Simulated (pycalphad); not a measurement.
All values are pycalphad results on the COST 507 light-alloy database (1999) (1 atm), not direct measurements. The data set is of 1999 and partly superseded. Phase fractions are per mole of atoms.

**Question.** Give the equilibrium state of Mg-0.61Cu-3.42Al (at.%) at 650 K.

**Answer.** 
```
T = 650.00 K, P = 101325 Pa, N = 1 mol of atoms
G = -25982 J/mol, H = 9359 J/mol, S = 54.37 J/(mol K)  (SER reference)
chemical potentials (J/mol): Mg -25413, Cu -68567, Al -34347
phase             fraction      x(Mg)      x(Cu)      x(Al)
HCP_A3              0.9802     0.9724   6.45e-06     0.0276
LAVES_C36           0.0198     0.3336     0.3071     0.3593
```

**Question.** Give the equilibrium state of Mg-0.61Cu-3.42Al (at.%) at 450 K.

**Answer.** hcp, fraction 0.958, with <0.01 Cu, 1.6 Al at.%; TAU, fraction 0.025, with 12.1 Cu, 48.0 Al at.%; QPHASE, fraction 0.016, with 18.7 Cu, 43.8 Al at.%.

Database names, with the compositions (at.%) that they take in these runs: LAVES_C36: Al 34-37 Mg 33 Cu 30-32; QPHASE: Al 44 Mg 37 Cu 19; TAU: Al 48-50 Mg 40 Cu 11. HCP_A3 is hcp.
